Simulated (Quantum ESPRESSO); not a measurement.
Rb2LiTlF6: field gradients at the nuclei

```xyz
10
Lattice="0.0000 4.3457 4.3457 4.3457 0.0000 4.3457 4.3457 4.3457 0.0000" Properties=species:S:1:pos:R:3 pbc="T T T"
Rb     2.1728     2.1728     2.1728
Rb     6.5185     6.5185     6.5185
Li     4.3457     4.3456     4.3457
Tl     0.0000     0.0000     0.0000
F      4.3457     4.3456     2.2051
F      4.3457     4.3456     6.4862
F      2.2051     4.3456     4.3456
F      6.4862     4.3456     4.3457
F      4.3456     2.2051     4.3456
F      4.3457     6.4862     4.3456
```
The cell comes from the Materials Project (a computed structure). It is Rb2LiTlF6 in Fm-3m; whether this form has been observed was not checked. Stability against distortions was not tested.

Convention: |Vzz| is the largest principal value, η_Q = (Vxx − Vyy)/Vzz, |C_Q| = |eQVzz/h|. Cores are frozen. Against all-electron runs on small test molecules, this scheme's |Vzz| missed by −6 to +4 % (−29 % in KF) on F.

Quadrupole moments taken as inputs (sizes, barn, from the tables of PySCF and pymatgen): ⁸⁵Rb 0.276, ⁷Li 0.0401.

Problem. What do the calculations give at each independent site (field gradients by a PBE PAW density (pw.x of a modified build of Quantum ESPRESSO, JTH datasets) with the all-electron reconstruction of Petrilli and co-workers, 22.5 Ha, k-mesh 5×5×5 through Γ)?

Solution. 
```csv
site,site symmetry,Vzz (10²¹ V/m²),η_Q,∣C_Q∣ (MHz)
"Rb (atoms 1, 2)",-43m,0,–,0 (⁸⁵Rb)
Li (atom 3),m-3m,0,–,0 (⁷Li)
Tl (atom 4),m-3m,0,–,–
"F (atoms 5, 6, 7, 8, 9, 10)",4mm,11.14,0.00,–
```
